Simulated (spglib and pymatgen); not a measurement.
```
Yb5Ir3
1.0
    8.30948     0.00000     0.00000
   -4.15474     7.19622     0.00000
    0.00000     0.00000     5.96610
Yb Ir
10 6
Direct
  0.33333   0.66667   0.00000
  0.66667   0.33333   0.00000
  0.66667   0.33333   0.50000
  0.33333   0.66667   0.50000
  0.73420   0.00000   0.75000
  0.26580   0.00000   0.25000
  0.73420   0.73420   0.25000
  0.26580   0.26580   0.75000
  0.00000   0.73420   0.75000
  0.00000   0.26580   0.25000
  0.39349   0.00000   0.75000
  0.60651   0.00000   0.25000
  0.39349   0.39349   0.25000
  0.60651   0.60651   0.75000
  0.00000   0.39349   0.75000
  0.00000   0.60651   0.25000
```

Problem. Give the reciprocal lattice vectors (with 2π) and the volume of the Brillouin zone.

Solution. rows in 1/Å:
```
0.7561  0.4366  0.0000
0.0000  0.8731  0.0000
0.0000  0.0000  1.0531
```

Zone volume 0.6953 Å⁻³.

Problem. Reduce the Γ-centred 5×5×6 Monkhorst–Pack mesh by symmetry and time reversal: how many points are left?

Solution. 20 of 150.

The structure is the DFT-relaxed one (GGA, GGA+U or r2SCAN) of Materials Project entry mp-1189800. By spglib and pymatgen, symprec 0.01 Å.
